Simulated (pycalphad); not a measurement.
CALPHAD calculation (pycalphad, COST 507 light-alloy database (1999)), 1 atm. The database dates from 1999; later assessments differ in places, in temperatures and in the compounds included.

### Question
How does the equilibrium phase assembly of Sn-0.9551Al (wt.%) change on cooling from 377 °C to 27 °C?

### Answer
```tsv
T (°C)	phases above	phases below
291.1	liquid	fcc + liquid
229.2	fcc + liquid	bct (Sn) + fcc
```
Changes were sought between steps of 10 K, so a narrower field can be missed.
